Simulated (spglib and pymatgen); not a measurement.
# KTeO₄ structure problem

The cell below is in an arbitrary setting: basis, origin, orientation and order of atoms are not standard.

```xyz
24
Lattice="4.9610 0.0000 6.5072 4.9610 -11.4855 6.5072 5.1692 0.0000 0.0000" Properties=species:S:1:pos:R:3 pbc="T T T"
K      5.0646    -4.3383     5.5411
K      5.1687    -2.2886     2.2875
K      7.7558    -8.0314     5.6815
K      7.6517   -10.0811     8.9351
O      6.6594    -6.8076     7.8226
O     11.7244   -11.3049    11.0762
O      6.1610    -5.5621     3.3999
O      9.2374    -5.6534     7.7665
O      5.8865    -9.8492     6.9355
O     10.9515    -8.2633    10.1891
O      8.4345    -2.6510     6.7157
O      8.5439    -6.7163     9.9632
O      9.3469    -9.7187    11.0140
O      8.6480   -11.3962     6.7096
O      6.0569    -1.0648     6.6535
O      6.8298    -4.1064     7.5406
O      9.4510    -8.3937     7.7605
O      4.1724    -0.9735     4.5129
O      6.9339    -2.5205     4.2870
O      3.3694    -3.9759     3.4621
Te     7.7007    -1.3265     5.5681
Te     7.5966    -5.3005     8.8216
Te    10.0807   -11.0432    12.1616
Te    10.1848    -7.0692     8.9081
```

Task: Reduce this cell to its standard setting and name the space group.

Result: Monoclinic, point group 2/m, Pearson symbol mP24; the primitive cell holds 24 atoms. Sites, in one of the equivalent choices of origin:

Space group P2₁/c (No. 14); a = 5.1692 Å, b = 11.4855 Å, c = 6.5105 Å, α = γ = 90.00°, β = 91.83°

```json
[
 {"atom": "K", "site": "4e", "symmetry": "1", "x": "0.2392", "y": "0.3392", "z": "0.4892"},
 {"atom": "Te", "site": "4e", "symmetry": "1", "x": "0.2506", "y": "0.5770", "z": "0.0066"},
 {"atom": "O", "site": "4e", "symmetry": "1", "x": "0.0603", "y": "0.0463", "z": "0.3312"},
 {"atom": "O", "site": "4e", "symmetry": "1", "x": "0.4381", "y": "0.4458", "z": "0.1602"},
 {"atom": "O", "site": "4e", "symmetry": "1", "x": "0.5931", "y": "0.1810", "z": "0.2965"},
 {"atom": "O", "site": "4e", "symmetry": "1", "x": "0.1016", "y": "0.8077", "z": "0.3303"}
]
```

Structure: Materials Project mp-1192052, relaxed with DFT. Analysis: spglib and pymatgen, 0.01 Å.
